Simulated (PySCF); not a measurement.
Gas-phase reaction: 2 C₂F₆ + 4 C₂H₆ = 3 CF₄ + 3 C₃H₈

Computed with PySCF and rigid-rotor harmonic-oscillator thermochemistry at 1 bar. † marks an energy on the PBE0/def2-TZVP geometry and frequencies; other levels use their own. MP2 freezes the core. 6-31G* has spherical d functions here. All species are closed-shell singlets. B3LYP is the form with VWN-RPA correlation. MP2 isn't extrapolated to the basis-set limit; its ΔH°(298 K) is -125.5 kJ in def2-SVP and -106.9 kJ in def2-TZVPP. The harmonic model lacks anharmonicity and excited electronic states, which grow with temperature; levels with a mode under 35 cm⁻¹ are left out. Internal rotation in C₂F₆, C₂H₆, C₃H₈ is treated as a harmonic vibration of one conformer, which makes the entropy rough.

| level | ΔE electronic, kJ | ΔH°(298 K), kJ | ΔS°(298 K), J/K | ΔG°(2000 K), kJ |
|---|---|---|---|---|
| B3LYP/def2-TZVP† | -83 | -78 | 16 | -95 |
| BLYP/def2-TZVP† | -70 | -66 | 16 | -82 |
| HF/6-31G* | -110 | -105 | 16 | -120 |
| HF/def2-TZVP† | -109 | -104 | 16 | -120 |
| MP2/def2-TZVPP† | -112 | -107 | 16 | -123 |
| PBE0/def2-SVP† | -110 | -106 | 16 | -122 |
| PBE0/def2-TZVP | -99 | -94 | 16 | -111 |
| ωB97M-V/def2-TZVP† | -90 | -86 | 16 | -102 |
| ωB97X-V/def2-TZVP† | -87 | -82 | 16 | -99 |
ΔH° is lowest at MP2/def2-TZVPP† and highest at BLYP/def2-TZVP†. No reference value is set beside these.
